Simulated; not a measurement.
# Deformation potentials of CF (chair-type functionalised monolayer) by GW, part 2 of 4

Wanted: gap changes of CF (chair-type functionalised monolayer) under several strains (per length; ions relaxed at each).

A semilocal functional, HSE06 and G0W0, plane waves, PAW. Known limits of the many-body steps: not at the basis limit; coarse mesh for a sheet; bindings not settled in the k mesh.

So far. Step 4 (Unstrained: G0W0): The gap on the mesh goes from 3.20 eV to 6.71 eV, a correction of +3.51 eV. Between the two edge states, bare exchange in place of the xc potential would open the gap by 10.16 eV, and correlation takes back 6.65 eV. Step 5 (Unstrained: excitons): The lowest singlet stands at 4.776 eV, 1.934 eV under the least direct gap on its mesh.

## (6) Unstrained: HSE06

The screened hybrid is the usual rung above semilocal functionals: a quarter of exact exchange, cut off beyond a few ångström.

This step: DFT, HSE06, plane waves, PAW; PAW set soft_1.

File input.yaml:

```yaml
crystal:
  lattice:
    - [2.6060459717, 0.0, 0.0]
    - [-1.3030229859, 2.2569020149, 0.0]
    - [0.0, 0.0, 29.7]
  atoms:
    - { symbol: C, position: [0.3333333333, 0.6666666667, 0.5082876469] }
    - { symbol: C, position: [0.6666666667, 0.3333333333, 0.4917123531] }
    - { symbol: F, position: [0.3333333333, 0.6666666667, 0.5545079199] }
    - { symbol: F, position: [0.6666666667, 0.3333333333, 0.4454920801] }
  periodic: [true, true, false]
kpoints:
  mp_grid: { grid: [9, 9, 1] }
  band_path:
    path: [[0.0, 0.0, 0.0], [0.5, 0.0, 0.0], [0.3333333333, 0.3333333333, 0.0]]
    npoints: 1
hamiltonian:
  xc: hse06
  pseudopotentials: { kind: paw, paw: { folder: soft_1 } }
scf:
  occupations: { method: fixed }
  n_extra_bands: 5
output:
  eigenvalues: true
  write_density: true
  write_potential: true
  elf: true
  volumetric_format: npy
```

Command:

```sh
dft run input.yaml --threads 4 --pin off --max-ram 17510MiB --backend cpu --events-out ev --progress --plain --runs-dir out
```

Numbers of over 12 decimals in the logs are rounded to 6 here.

Log:

```text
[...]
davidson cushion auto → on  (no smearing: the cushion is to keep the highest requested band from converging to the state above it; pin scf.eigensolver.cushion to override)
Crystal: 4 atoms, lattice volume = 174.683 Å³
Basis set: ecut = 420 eV, 3513 PW (Γ)
Bands: 16, of which v1, the nominal top of the filled ones, is band 11 counted from 1 (10 counted from 0)
Symmetry: 12 space group operations
[...]
k-points: 12 of 81
[...]
k-point 0: bands = [... 7 lower, -12.7434, -12.7434, -8.9131, -8.9131, -3.9676, -0.1678, -0.0765, 0.2830, ... 1 higher]
  k-point 1: bands = [... 7 lower, -12.9427, -12.7950, -9.8071, -9.2455, -3.3432, 0.1302, 0.2489, 0.4782, ... 1 higher]
  k-point 2: bands = [... 7 lower, -13.3897, -12.9395, -11.4222, -9.8720, -2.4454, 0.5383, 1.2429, 1.4946, ... 1 higher]
  k-point 11: bands = [... 7 lower, -14.7337, -13.1844, -13.1844, -12.4479, 2.2789, 2.2789, 4.0261, 5.8056, ... 1 higher]
  the weakly bound empty levels are not read free of the cell's end (exact_exchange)
[key lines of the parts left out:]
Free energy (F): -2115.960230 eV
Fermi energy:    -8.913093 eV
```

Elapsed: 31 s, on 4 threads of Arm Neoverse V2, shared host; peak memory 2.6 GiB.

This step gave:

| Item | Value |
| --- | --- |
| gap | 4.945 eV |
| valence top at | Γ |
| conduction bottom at | Γ |
| least direct gap | 4.945 eV |
| ionisation potential (top face) | 8.913 eV |
| electron affinity (top face) | 3.968 eV |

The gap stands +1.74 eV against PBE.

## (7) Biaxial in xy +4.0 %: relaxing the ions

This step: DFT, PBE, plane waves, PAW; PAW set soft_1.

The cell differs from the one that the last finished run ended in (a 2.606 → 2.710 Å, b 2.606 → 2.710 Å).

File input.yaml:

```yaml
crystal:
  lattice:
    - [2.7102878106, 0.0, 0.0]
    - [-1.3551439053, 2.3471780955, 0.0]
    - [0.0, 0.0, 29.7]
  atoms:
    - { symbol: C, position: [0.3333333333, 0.6666666667, 0.5082876469] }
    - { symbol: C, position: [0.6666666667, 0.3333333333, 0.4917123531] }
    - { symbol: F, position: [0.3333333333, 0.6666666667, 0.5545079199] }
    - { symbol: F, position: [0.6666666667, 0.3333333333, 0.4454920801] }
  periodic: [true, true, false]
kpoints:
  mp_grid: { grid: [9, 9, 1] }
hamiltonian:
  xc: pbe
  pseudopotentials: { kind: paw, paw: { folder: soft_1 } }
scf:
  occupations: { method: fermi_dirac, width: 0.02 }
relax:
  f_tol: 0.01
output:
  write_density: true
  write_potential: true
  elf: true
  volumetric_format: npy
```

Log:

```text
[...]
Crystal: 4 atoms, lattice volume = 188.937 Å³
Basis set: ecut = 420 eV, 3717 PW (Γ), exchange–correlation on 40×40×400 points (8 copies of the dense FFT grid, shifted against one another)
Bands: 15, of which v1, the nominal top of the filled ones, is band 11 counted from 1 (10 counted from 0)
Symmetry: 12 space group operations
[...]
k-points: 12 of 81
[...]
--- Relaxed structure (5 steps of the walk, 5 accepted, 0 SCFs on fresh bases) ---
  F+E_penalty+E_count = -2116.18443999 eV   max|allowed force component| = 8.967e-4 eV/Å
  cell:  # Å, volume = 188.9374 Å³
    - [2.710288, 0.0, 0.0]
    - [-1.355144, 2.347178, 0.0]
    - [0.0, 0.0, 29.7]
  atoms:
    - { symbol: C, position: [0.333333, 0.666667, 0.508273] }
    - { symbol: C, position: [0.666667, 0.333333, 0.491727] }
    - { symbol: F, position: [0.333333, 0.666667, 0.554388] }
    - { symbol: F, position: [0.666667, 0.333333, 0.445612] }
[key lines of the parts left out:]
SCF converged after 2 iterations
Free energy (F): -2116.184440 eV
Fermi energy:    -6.129038 eV
```

The job ended after 2.4 s (4 threads; peak memory 0.41 GiB; 8.1 s of CPU time).

Hardly anything moved in the relaxation; the energy changed by under 0.2 meV an atom.

## (8) Biaxial in xy +4.0 %: PBE

File input.yaml:

```yaml
crystal:
  lattice:
    - [2.7102878106, 0.0, 0.0]
    - [-1.3551439053, 2.3471780955, 0.0]
    - [0.0, 0.0, 29.7]
  atoms:
    - { symbol: C, position: [0.3333333333, 0.6666666667, 0.5082725815] }
    - { symbol: C, position: [0.6666666667, 0.3333333333, 0.4917274185] }
    - { symbol: F, position: [0.3333333333, 0.6666666667, 0.5543876914] }
    - { symbol: F, position: [0.6666666667, 0.3333333333, 0.4456123086] }
  periodic: [true, true, false]
kpoints:
  mp_grid: { grid: [9, 9, 1] }
  band_path:
    path: [[0.0, 0.0, 0.0], [0.5, 0.0, 0.0], [0.3333333333, 0.3333333333, 0.0]]
    npoints: 1
hamiltonian:
  xc: pbe
  pseudopotentials: { kind: paw, paw: { folder: soft_1 } }
scf:
  occupations: { method: fermi_dirac, width: 0.02 }
  n_extra_bands: 5
output:
  eigenvalues: true
  forces: true
  stress: true
  write_density: true
  write_potential: true
  elf: true
  volumetric_format: npy
```

Log:

```text
[...]
Crystal: 4 atoms, lattice volume = 188.937 Å³
Basis set: ecut = 420 eV, 3717 PW (Γ), exchange–correlation on 40×40×400 points (8 copies of the dense FFT grid, shifted against one another)
Bands: 16, of which v1, the nominal top of the filled ones, is band 11 counted from 1 (10 counted from 0)
Symmetry: 12 space group operations
[...]
k-points: 12 of 81
[...]
k-point 1: bands = [... 7 lower, -11.2228, -11.1181, -8.4754, -7.9894, -3.9243, -0.7761 (-0.7761°), -0.1535, 0.0110, ... 1 higher]
  k-point 2: bands = [... 7 lower, -11.5548, -11.2184, -9.7487, -8.4528, -3.1068, -0.5430 (-0.5430°), 0.9295 (0.9276°), 1.2543, ... 1 higher]
  k-point 11: bands = [... 7 lower, -12.6127, -11.2493, -11.2493, -10.4188, 1.2416, 1.2416, 3.0585, 3.1964, ... 1 higher]
  ° read free of the cell's end (the report's vacuum.weakly_bound_levels)
[key lines of the parts left out:]
SCF converged after 7 iterations
Free energy (F): -2116.184440 eV
Fermi energy:    -6.129039 eV
P = ½ c Tr σ = -8.2721 N/m
```

Run time: 1.1 s. Hardware: 4 threads; peak memory 0.41 GiB.

Numbers from this step:

- gap: 3.215 eV
- valence top at: Γ
- conduction bottom at: Γ
- least direct gap: 3.215 eV
- ionisation potential (top face): 7.743 eV
- electron affinity (top face): 4.529 eV

The gap is direct, at Γ.

## (9) Biaxial in xy +4.0 %: G0W0

This step: G0W0 on PBE, plane waves, PAW; PAW set soft_1.

input.yaml, the sections that differ from step 8:

```yaml
kpoints:
  mp_grid: { grid: [6, 6, 1] }
scf:
  occupations: { method: fixed }
gw:
  n_empty_bands: 184
  ecut_chi: 60.0
  qp_bands: [v2, c2]
  qp_kpoints: band_edges
  screening: { model: contour_deformation }
# crystal, hamiltonian: as in step 8
# output: removed
```

Log:

```text
[...]
Crystal: 4 atoms, lattice volume = 188.937 Å³
Basis set: ecut = 420 eV, 3717 PW (Γ)
Bands: 15, of which v1, the nominal top of the filled ones, is band 11 counted from 1 (10 counted from 0)
Symmetry: 12 space group operations
[...]
k-points: 7 of 36
[...]
2    13      0.0330   -11.6702    -4.3376   -18.5017  0.8226     2.6356     2.5269  root ?
     3    10    -11.4428   -32.3128     5.9618   -23.8694  0.7882   -14.0512   -13.9244  root ?
     3    11     -9.0515   -28.1431     4.2279   -22.1457  0.8105   -10.8631   -10.8211  root
     3    12     -2.6972    -8.5617    -3.9722   -14.4976  0.8338    -0.6856    -0.7335  root
     3    13      0.7707   -12.6319    -4.7834   -20.1565  0.8129     3.6705     3.5119  root ?
[key lines of the parts left out:]
SCF converged after 7 iterations
Free energy (F): -2116.180017 eV
Fermi energy:    -7.742454 eV
```

Wall time 14 s (4 threads); peak memory 0.77 GiB; 54 s of CPU time.

Numbers from this step:

| Quantity | Value |
| --- | --- |
| bands summed | 195 |
| plane waves in the screening matrix | 199 |
| G0W0 gap on the mesh | 6.461 eV |
| k of the valence top | 0, 0, 0 |
| k of the conduction bottom | 0, 0, 0 |
| starting gap on the mesh | 3.214 eV |
| least direct G0W0 gap on the computed points | 6.461 eV |

The gap on the mesh goes from 3.21 eV to 6.46 eV, a correction of +3.25 eV. Between the two edge states, bare exchange in place of the xc potential would open the gap by 9.87 eV, and correlation takes back 6.63 eV.

## (10) Biaxial in xy +4.0 %: excitons

This step: Bethe-Salpeter equation with static RPA screening on PBE, plane waves, PAW; PAW set soft_1.

input.yaml, the sections that differ from step 9:

```yaml
kpoints:
  mp_grid: { grid: [12, 12, 1] }
gw:
  n_empty_bands: 88
  ecut_chi: 90
  qp_bands: [v1, c1]
  qp_kpoints: []
  bse:
    transition_bands: [v2, c2]
    qp_source: scissors
    spin: singlet
    broadening: 0.05
    e_max: 9
    de: 0.1
    n_excitons: 12
    scissors: 3.247
# crystal, hamiltonian, scf: as in step 9
```

Log:

```text
[...]
Crystal: 4 atoms, lattice volume = 188.937 Å³
Basis set: ecut = 420 eV, 3717 PW (Γ)
Bands: 15, of which v1, the nominal top of the filled ones, is band 11 counted from 1 (10 counted from 0)
Symmetry: 12 space group operations
[...]
k-points: 19 of 144
[...]
k-point 18: bands = [... 7 lower, -12.6124, -11.2490, -11.2490, -10.4186, 1.2419, 1.2419, 3.0587, 3.1965]
  ° read free of the cell's end (the report's vacuum.weakly_bound_levels)
--- G₀W₀: static screening alone, 144 q-points, 88 empty bands' worth ---
[...]
no quasiparticle row is asked (gw.qp_kpoints: []): no self-energy is formed
[...]
direct gap over the transition bands E_g = 6.4617 eV
[...]
solver: dense (582 poles)
[...]
[key lines of the parts left out:]
SCF converged after 7 iterations
Free energy (F): -2116.184563 eV
Fermi energy:    -7.743102 eV
```

The job ended after 40 s (4 threads; peak memory 0.84 GiB; 2.5 min of CPU time).

Numbers from this step:

```
lowest singlet exciton                                         : 4.609 eV
binding of the lowest state below the direct gap               : 1.853 eV
first strong exciton (over a fiftieth of the strongest listed) : 4.609 eV
direct gap of the transition levels                            : 6.462 eV
transitions in the window                                      : 582
```

The lowest singlet stands at 4.609 eV, 1.853 eV under the least direct gap on its mesh.

## (11) Biaxial in xy +4.0 %: HSE06

This step: DFT, HSE06, plane waves, PAW; PAW set soft_1.

File input.yaml:

```yaml
crystal:
  lattice:
    - [2.7102878106, 0.0, 0.0]
    - [-1.3551439053, 2.3471780955, 0.0]
    - [0.0, 0.0, 29.7]
  atoms:
    - { symbol: C, position: [0.3333333333, 0.6666666667, 0.5082725815] }
    - { symbol: C, position: [0.6666666667, 0.3333333333, 0.4917274185] }
    - { symbol: F, position: [0.3333333333, 0.6666666667, 0.5543876914] }
    - { symbol: F, position: [0.6666666667, 0.3333333333, 0.4456123086] }
  periodic: [true, true, false]
kpoints:
  mp_grid: { grid: [9, 9, 1] }
  band_path:
    path: [[0.0, 0.0, 0.0], [0.5, 0.0, 0.0], [0.3333333333, 0.3333333333, 0.0]]
    npoints: 1
hamiltonian:
  xc: hse06
  pseudopotentials: { kind: paw, paw: { folder: soft_1 } }
scf:
  occupations: { method: fixed }
  n_extra_bands: 5
output:
  eigenvalues: true
  write_density: true
  write_potential: true
  elf: true
  volumetric_format: npy
```

Log:

```text
[...]
Crystal: 4 atoms, lattice volume = 188.937 Å³
Basis set: ecut = 420 eV, 3717 PW (Γ)
Bands: 16, of which v1, the nominal top of the filled ones, is band 11 counted from 1 (10 counted from 0)
Symmetry: 12 space group operations
[...]
k-points: 12 of 81
[...]
SCF iter   5: F=-2116.190621 eV  HF=-2116.190632 eV  |F-HF|=1.08e-5  |Δ(HF+E_count)|=   1.64e-4  Δρ=2.34e-4  dr2=5.01e-5  ethr=1.03e-5  ⟨swp⟩=3.2  Hψ=477  notcnv=0  defer=1
[...]
k-point 0: bands = [... 7 lower, -13.0044, -13.0044, -8.8976, -8.8976, -4.0242, -0.2237, -0.2237, -0.1862, ... 1 higher]
  k-point 1: bands = [... 7 lower, -13.1269, -13.0433, -9.7590, -9.1946, -3.3833, -0.2030, 0.1535, 0.2808, ... 1 higher]
  k-point 2: bands = [... 7 lower, -13.4135, -13.1554, -11.2793, -9.7679, -2.5456, 0.0877, 1.1087, 1.3620, ... 1 higher]
  k-point 11: bands = [... 7 lower, -14.6006, -13.0428, -13.0428, -12.1107, 2.3017, 2.3017, 3.8816, 4.2697, ... 1 higher]
  the weakly bound empty levels are not read free of the cell's end (exact_exchange)
[key lines of the parts left out:]
Free energy (F): -2115.744166 eV
Fermi energy:    -8.897649 eV
```

Wall time 35 s (4 threads); peak memory 2.8 GiB.

This step gave:

* gap: 4.873 eV
* valence top at: Γ
* conduction bottom at: Γ
* least direct gap: 4.873 eV
* ionisation potential (top face): 8.898 eV
* electron affinity (top face): 4.024 eV

The gap stands +1.66 eV against PBE.

## (12) Biaxial in xy -1.0 %: relaxing the ions

This step: DFT, PBE, plane waves, PAW; PAW set soft_1.

The cell differs from the one that the last finished run ended in (a 2.710 → 2.580 Å, b 2.710 → 2.580 Å).

File input.yaml:

```yaml
crystal:
  lattice:
    - [2.579985512, 0.0, 0.0]
    - [-1.289992756, 2.2343329947, 0.0]
    - [0.0, 0.0, 29.7]
  atoms:
    - { symbol: C, position: [0.3333333333, 0.6666666667, 0.5082876469] }
    - { symbol: C, position: [0.6666666667, 0.3333333333, 0.4917123531] }
    - { symbol: F, position: [0.3333333333, 0.6666666667, 0.5545079199] }
    - { symbol: F, position: [0.6666666667, 0.3333333333, 0.4454920801] }
  periodic: [true, true, false]
kpoints:
  mp_grid: { grid: [9, 9, 1] }
hamiltonian:
  xc: pbe
  pseudopotentials: { kind: paw, paw: { folder: soft_1 } }
scf:
  occupations: { method: fermi_dirac, width: 0.02 }
relax:
  f_tol: 0.01
output:
  write_density: true
  write_potential: true
  elf: true
  volumetric_format: npy
```

Log:

```text
[...]
Crystal: 4 atoms, lattice volume = 171.207 Å³
Basis set: ecut = 420 eV, 3417 PW (Γ), exchange–correlation on 36×36×400 points (8 copies of the dense FFT grid, shifted against one another)
Bands: 15, of which v1, the nominal top of the filled ones, is band 11 counted from 1 (10 counted from 0)
Symmetry: 12 space group operations
[...]
k-points: 12 of 81
[...]
--- Relaxed structure (2 steps of the walk, 2 accepted, 0 SCFs on fresh bases) ---
  F+E_penalty+E_count = -2116.30877881 eV   max|allowed force component| = 3.747e-3 eV/Å
  cell:  # Å, volume = 171.2070 Å³
    - [2.579986, 0.0, 0.0]
    - [-1.289993, 2.234333, 0.0]
    - [0.0, 0.0, 29.7]
  atoms:
    - { symbol: C, position: [0.333333, 0.666667, 0.508307] }
    - { symbol: C, position: [0.666667, 0.333333, 0.491693] }
    - { symbol: F, position: [0.333333, 0.666667, 0.554538] }
    - { symbol: F, position: [0.666667, 0.333333, 0.445462] }
[key lines of the parts left out:]
SCF converged after 4 iterations
Free energy (F): -2116.308779 eV
Fermi energy:    -6.090715 eV
```

It took 1.4 s on 4 threads; peak memory 0.39 GiB; 4.8 s of CPU time.

No atom moved by 0.005 Å in the relaxation.

## (13) Biaxial in xy -1.0 %: PBE

File input.yaml:

```yaml
crystal:
  lattice:
    - [2.5799855119, 0.0, 0.0]
    - [-1.289992756, 2.2343329947, 0.0]
    - [0.0, 0.0, 29.7]
  atoms:
    - { symbol: C, position: [0.3333333333, 0.6666666667, 0.5083071457] }
    - { symbol: C, position: [0.6666666667, 0.3333333333, 0.4916928543] }
    - { symbol: F, position: [0.3333333333, 0.6666666667, 0.5545384164] }
    - { symbol: F, position: [0.6666666667, 0.3333333333, 0.4454615836] }
  periodic: [true, true, false]
kpoints:
  mp_grid: { grid: [9, 9, 1] }
  band_path:
    path: [[0.0, 0.0, 0.0], [0.5, 0.0, 0.0], [0.3333333333, 0.3333333333, 0.0]]
    npoints: 1
hamiltonian:
  xc: pbe
  pseudopotentials: { kind: paw, paw: { folder: soft_1 } }
scf:
  occupations: { method: fermi_dirac, width: 0.02 }
  n_extra_bands: 5
output:
  eigenvalues: true
  forces: true
  stress: true
```

Log:

```text
[...]
Crystal: 4 atoms, lattice volume = 171.207 Å³
Basis set: ecut = 420 eV, 3417 PW (Γ), exchange–correlation on 36×36×400 points (8 copies of the dense FFT grid, shifted against one another)
Bands: 16, of which v1, the nominal top of the filled ones, is band 11 counted from 1 (10 counted from 0)
Symmetry: 12 space group operations
[...]
k-points: 12 of 81
[...]
k-point 1: bands = [... 7 lower, -10.9710, -10.7908, -8.4523, -7.9674, -3.9190, -0.1715 (-0.1717°), 0.1141 (0.1085°), 0.2907, ... 1 higher]
  k-point 2: bands = [... 7 lower, -11.5013, -10.9305, -9.8495, -8.4836, -3.0403, 0.0835 (0.0835°), 1.1152 (1.1125°), 1.4215, ... 1 higher]
  k-point 11: bands = [... 7 lower, -12.7537, -11.3884, -11.3884, -10.7477, 1.2148, 1.2148, 3.2784, 5.0851, ... 1 higher]
  ° read free of the cell's end (the report's vacuum.weakly_bound_levels)
[key lines of the parts left out:]
SCF converged after 7 iterations
Free energy (F): -2116.308779 eV
Fermi energy:    -6.090343 eV
P = ½ c Tr σ = 2.7408 N/m
```

Elapsed: 1.1 s, on 4 threads; peak memory 0.39 GiB.

Numbers from this step:

```
gap                             : 3.175 eV
valence top at                  : Γ
conduction bottom at            : Γ
least direct gap                : 3.175 eV
ionisation potential (top face) : 7.685 eV
electron affinity (top face)    : 4.510 eV
```

The gap is direct, at Γ.

## (14) Biaxial in xy -1.0 %: G0W0

This step: G0W0 on PBE, plane waves, PAW; PAW set soft_1.

input.yaml, the sections that differ from step 13:

```yaml
kpoints:
  mp_grid: { grid: [6, 6, 1] }
scf:
  occupations: { method: fixed }
gw:
  n_empty_bands: 184
  ecut_chi: 60.0
  qp_bands: [v2, c2]
  qp_kpoints: band_edges
  screening: { model: contour_deformation }
# crystal, hamiltonian: as in step 13
# output: removed
```

Log:

```text
[...]
Crystal: 4 atoms, lattice volume = 171.207 Å³
Basis set: ecut = 420 eV, 3417 PW (Γ)
Bands: 15, of which v1, the nominal top of the filled ones, is band 11 counted from 1 (10 counted from 0)
Symmetry: 12 space group operations
[...]
k-points: 7 of 36
[...]
3    13      1.1088   -12.7109    -4.7340   -20.2491  0.8245     4.0495     3.9130  root ?
     6    10    -11.3882   -30.6960     5.3848   -22.8816  0.8040   -13.9171   -13.8177  root
     6    11    -10.7474   -29.7691     5.1184   -22.2761  0.8087   -13.2111   -13.1220  root
     6    12      1.2161   -11.9639    -5.0087   -19.8888  0.8200     4.3134     4.1322  root ?
     6    13      1.2161   -11.9639    -5.0087   -19.8888  0.8200     4.3134     4.1322  root ?
[key lines of the parts left out:]
SCF converged after 7 iterations
Free energy (F): -2116.304126 eV
Fermi energy:    -7.683724 eV
```

Wall time 12 s (4 threads); peak memory 0.73 GiB.

This step gave:

| Item | Value |
| --- | --- |
| bands summed | 195 |
| plane waves in the screening matrix | 199 |
| G0W0 gap on the mesh | 6.730 eV |
| k of the valence top | 0, 0, 0 |
| k of the conduction bottom | 0, 0, 0 |
| starting gap on the mesh | 3.175 eV |
| least direct G0W0 gap on the computed points | 6.730 eV |

The gap on the mesh goes from 3.17 eV to 6.73 eV, a correction of +3.56 eV. Between the two edge states, bare exchange in place of the xc potential would open the gap by 10.21 eV, and correlation takes back 6.66 eV.

[end of part 2 of 4]

[Paths, hosts, dates, memory and timing lines, banners, echoed tables and standing remarks are left out of the program output.]

[Logs are printed without paths, hosts, clocks, repeated set-up lines and the standing remarks that a program may print on its own settings, such as how far it seeks lower states.]

[Runs of the session that timed out or met a known fault of the program may be left out.]

[Cells called generated may have been cut or substituted from an entry of the Crystallography Open Database or the Materials Project.]

[Hosts, paths, dates, database ids (printed as entryN), source tags and the programs' standing remarks are cut or masked in the printed files.]
